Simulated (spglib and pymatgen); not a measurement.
# AlBiO3 in R3c

Space group R3c, hexagonal axes (No. 161); a = b = 5.4151 Å, c = 13.4288 Å, α = β = 90.00°, γ = 120.00°

| atom | site | symmetry | x | y | z |
|---|---|---|---|---|---|
| Al | 6a | 3. | 0.0000 | 0.0000 | 0.2214 |
| Bi | 6a | 3. | 0.0000 | 0.0000 | 0.4944 |
| O | 18b | 1 | 0.3232 | 0.2113 | 0.1269 |

Problem. Generate every atomic position in the conventional cell.

Solution. 30 atoms, in fractional coordinates:

| atom | x | y | z |
|---|---|---|---|
| Al | 0.0000 | 0.0000 | 0.2214 |
| Al | 0.0000 | 0.0000 | 0.7214 |
| Al | 0.3333 | 0.6667 | 0.3881 |
| Al | 0.3333 | 0.6667 | 0.8881 |
| Al | 0.6667 | 0.3333 | 0.0547 |
| Al | 0.6667 | 0.3333 | 0.5547 |
| Bi | 0.0000 | 0.0000 | 0.4944 |
| Bi | 0.0000 | 0.0000 | 0.9944 |
| Bi | 0.3333 | 0.6667 | 0.1611 |
| Bi | 0.3333 | 0.6667 | 0.6611 |
| Bi | 0.6667 | 0.3333 | 0.3277 |
| Bi | 0.6667 | 0.3333 | 0.8277 |
| O | 0.1220 | 0.3435 | 0.2936 |
| O | 0.1220 | 0.7786 | 0.7936 |
| O | 0.2214 | 0.3435 | 0.7936 |
| O | 0.2214 | 0.8780 | 0.2936 |
| O | 0.3232 | 0.1119 | 0.6269 |
| O | 0.3232 | 0.2113 | 0.1269 |
| O | 0.4554 | 0.0101 | 0.9602 |
| O | 0.4554 | 0.4452 | 0.4602 |
| O | 0.5548 | 0.0101 | 0.4602 |
| O | 0.5548 | 0.5446 | 0.9602 |
| O | 0.6565 | 0.7786 | 0.2936 |
| O | 0.6565 | 0.8780 | 0.7936 |
| O | 0.7887 | 0.1119 | 0.1269 |
| O | 0.7887 | 0.6768 | 0.6269 |
| O | 0.8881 | 0.2113 | 0.6269 |
| O | 0.8881 | 0.6768 | 0.1269 |
| O | 0.9899 | 0.4452 | 0.9602 |
| O | 0.9899 | 0.5446 | 0.4602 |

Structure: Materials Project mp-551918, relaxed with DFT. Worked out with spglib and pymatgen to 0.01 Å.
